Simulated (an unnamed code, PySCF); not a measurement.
Reaction (SMILES): [CH2]CNCC → CC(C)C[NH]
Each molecule is optimised on its own at B3LYP-D3(BJ)/def2-TZVP (unnamed code), one conformer each, not searched for the lowest. Frequencies are from the unnamed code or PySCF.

Wanted: isomerisation energy (0 K, with B3LYP-D3(BJ) harmonic zero-point energies), in kJ/mol. Correlated levels leave the core frozen unless marked. UHF or UKS for open shells. No spin-orbit coupling. No relativistic terms. Basis-set limits of correlation are two-point, X^-3; Hartree-Fock from the larger set.

```json
[
 {"level": "BLYP-D4/def2-TZVPD", "program": "unnamed code + dftd4", "isomerisation energy (kJ/mol)": "-36.1"},
 {"level": "r2SCAN-D4/def2-TZVPD", "program": "unnamed code + dftd4", "isomerisation energy (kJ/mol)": "-37.5"},
 {"level": "B3LYP/def2-TZVPD", "program": "unnamed code", "isomerisation energy (kJ/mol)": "-34.7"},
 {"level": "PBE0-D3(BJ)/def2-TZVP", "program": "unnamed code + dftd3", "isomerisation energy (kJ/mol)": "-37.5"},
 {"level": "PBE0-D4/def2-TZVPD", "program": "unnamed code + dftd4", "isomerisation energy (kJ/mol)": "-37.0"},
 {"level": "CAM-B3LYP-D3(BJ)/def2-TZVPD", "program": "unnamed code + dftd3", "isomerisation energy (kJ/mol)": "-35.8"},
 {"level": "LC-wPBE-D4/def2-TZVPD", "program": "unnamed code + dftd4", "isomerisation energy (kJ/mol)": "-35.2"}
]
```

Task: Estimate the value at CCSD(T)/CBS(cc-pVTZ,cc-pVQZ) as computed with the unnamed code.

Result: -38.1 kJ/mol, so LC-wPBE-D4/def2-TZVPD differs from it by 2.9 kJ/mol.
